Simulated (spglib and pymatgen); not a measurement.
```
CELL_PARAMETERS angstrom
      0.00000     6.29380     6.29380
      6.29380     0.00000     6.29380
      6.29380     6.29380     0.00000
ATOMIC_POSITIONS crystal
  K  0.50000 0.50000 0.50000
  Cs 0.75000 0.75000 0.75000
  Cs 0.25000 0.25000 0.25000
  Sc 0.00000 0.00000 0.00000
  I  0.76997 0.23003 0.23003
  I  0.23003 0.76997 0.76997
  I  0.23003 0.76997 0.23003
  I  0.76997 0.23003 0.76997
  I  0.23003 0.23003 0.76997
  I  0.76997 0.76997 0.23003
```

Task: Give it as an XYZ file.

Result: 
```xyz
10
Lattice="0.0000 6.2938 6.2938 6.2938 0.0000 6.2938 6.2938 6.2938 0.0000" Properties=species:S:1:pos:R:3 pbc="T T T"
K      6.2938     6.2938     6.2938
Cs     9.4407     9.4407     9.4407
Cs     3.1469     3.1469     3.1469
Sc     0.0000     0.0000     0.0000
I      2.8955     6.2938     6.2938
I      9.6921     6.2938     6.2938
I      6.2938     2.8955     6.2938
I      6.2938     9.6921     6.2938
I      6.2938     6.2938     2.8955
I      6.2938     6.2938     9.6921
```

Coordinates from mp-1112710 of the Materials Project (computed, not measured). (spglib and pymatgen; tolerance 0.01 Å.)
